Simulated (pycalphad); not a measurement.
CALPHAD calculation (pycalphad, COST 507 light-alloy database (1999)), 1 atm. The data set is of 1999 and partly superseded. Phase fractions are per mole of atoms.

Problem. Give the equilibrium state of Al-35.49Fe (wt.%) at 337 °C.

Solution. AL13FE4, fraction 0.892, with 38.9 Fe wt.%; FCC_A1, fraction 0.108, with <0.01 Fe wt.%.

Problem. Give the equilibrium state of Al-35.49Fe (wt.%) at 1057 °C.

Solution. 
```
T = 1330.00 K, P = 101325 Pa, N = 1 mol of atoms
G = -84255 J/mol, H = 10371 J/mol, S = 71.15 J/(mol K)  (SER reference)
chemical potentials (J/mol): Al -70792, Fe -134905
phase             fraction      x(Al)      x(Fe)
AL13FE4             0.7337     0.7570     0.2430
LIQUID              0.2663     0.8809     0.1191
```

Database names, with the compositions (at.%) that they take in these runs: AL13FE4: Al 75 Fe 24. FCC_A1 is fcc.
